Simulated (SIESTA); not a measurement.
SIESTA run on ZnTe (F-43m, 2 atoms in the cell): self-consistent single point.

Computed with SIESTA with GGA PBE with spin-orbit coupling, numerical atomic orbitals TZP, PseudoDojo PBE fully relativistic norm-conserving potentials (rewritten from UPF to PSML).

```xyz
2
Lattice="0.0000 3.0358 3.0358 3.0358 0.0000 3.0358 3.0358 3.0358 0.0000" Properties=species:S:1:pos:R:3 pbc="T T T"
Zn     3.0358     3.0358     3.0358
Te     1.5179     1.5179     1.5179
```

Reference input (self-consistent single point, DFT, GGA PBE, numerical atomic orbitals TZP, PseudoDojo PBE standard norm-conserving potentials (rewritten from UPF to PSML)): XC.functional = GGA; XC.authors = PBE; potentials = PseudoDojo PBE standard; PAO.BasisSize = TZP; PAO.EnergyShift = 0.01 Ry; MeshCutoff = 350 Ry; kgrid.MonkhorstPack = 6 6 6; OccupationFunction = FD; ElectronicTemperature = 10 K; MaxSCFIterations = 150; SCF.Mixer.Method = Pulay; SCF.Mixer.Weight = 0.25. This run's input differs from it in these lines:

```diff
@@ -1,2 +1,2 @@
-# files in the folder: Zn.psml Te.psml (PseudoDojo PBE standard)
+# files in the folder: Zn.psml Te.psml (PseudoDojo PBE fully relativistic)
 SystemName  ZnTe
@@ -34,2 +34,7 @@
 ElectronicTemperature        10 K
+Spin                         spin-orbit
+%block DM.InitSpin
+  1 0.00 0.00 0.00
+  2 0.00 0.00 0.00
+%endblock DM.InitSpin
```

The program printed (abridged):

```
        iscf     Eharris(eV)        E_KS(eV)     FreeEng(eV)     dDmax    Ef(eV) dHmax(eV)
   scf:    1    -8464.175662    -8510.835586    -8510.835596  0.600023  0.094524 39.935496
     spin moment: {S} , |S| = {    0.00000    0.00000    0.00000 }     0.00000
   scf:    2    -8545.582743    -8534.688020    -8534.688020  0.368955 -2.204051  4.840453
     spin moment: {S} , |S| = {   -0.00000   -0.00000    0.00000 }     0.00000
   scf:    3    -8535.042413    -8534.891440    -8534.891440  0.061791 -2.069606  1.880965
     spin moment: {S} , |S| = {    0.00000   -0.00000   -0.00000 }     0.00000
   [... lines left out ...]
     spin moment: {S} , |S| = {   -0.00000    0.00000   -0.00000 }     0.00000
   scf:    9    -8534.928196    -8534.928196    -8534.928196  0.000047 -1.749304  0.009620
     spin moment: {S} , |S| = {    0.00000   -0.00000   -0.00000 }     0.00000
   scf:   10    -8534.928194    -8534.928197    -8534.928197  0.000175 -1.752060  0.000006
     spin moment: {S} , |S| = {    0.00000    0.00000   -0.00000 }     0.00000
   scf:   11    -8534.928197    -8534.928197    -8534.928197  0.000001 -1.752061  0.000003
     spin moment: {S} , |S| = {   -0.00000    0.00000    0.00000 }     0.00000
SCF Convergence by DM+H criterion
max |DM_out - DM_in|         :     0.0000005499
max |H_out - H_in|      (eV) :     0.0000030288
SCF cycle converged after 11 iterations

Using DM_out to compute the final energy and forces

siesta: E_KS(eV) =            -8534.9282

siesta: E_KS - E_eggbox =     -8534.9282

siesta: Atomic forces (eV/Ang):
     1    0.000010    0.000010    0.000010
     2   -0.000014   -0.000014   -0.000014
   Tot   -0.000004   -0.000004   -0.000004
   Max    0.000014
   Res    0.000012    sqrt( Sum f_i^2 / 3N )
   Max    0.000014    constrained

Stress tensor Voigt[x,y,z,yz,xz,xy] (kbar):      -18.02      -18.02      -18.02       -0.69       -0.69       -0.69
(Free)E + p*V (eV/cell)    -8534.2988
Target enthalpy (eV/cell)    -8534.9282

siesta: Program's energy decomposition (eV):
siesta: Enl(+so)=     -2108.807649
   [... lines left out ...]
siesta: FreeEng =     -8534.928197
siesta: Cell volume =         55.953818 Ang**3
siesta:          18.02228418         18.02176912  kBar
   [... lines left out ...]

Total              36.00000   0.00000     -0.000   0.000   0.000

Mulliken Atomic Populations:
Atom #   charge [q] valence [e]           S      Sx [e]      Sy [e]      Sz [e]  Species
     1     0.493164   19.506836    0.000000   -0.000000   -0.000000    0.000000  Zn
     2    -0.493164   16.493164    0.000000    0.000000    0.000000   -0.000000  Te
 Total     0.000000                0.000000   -0.000000    0.000000    0.000000
```

The run converged in 11 iterations. Against the reference run the pressure goes from 1.65 to 1.80 GPa and the gap on the mesh goes from 1.592 to 1.312 eV. The full log also holds: “initDM: WARNING: atom 1 has a closed-shell and cannot be polarized”.

The starting cell comes from a database of computed structures (which also holds hypothetical and non-ambient phases and stackings), without a prior relaxation at this level. Its lattice was rescaled by a random factor within 2.5 % of one. Values carry the incompleteness of an atom-centred basis.
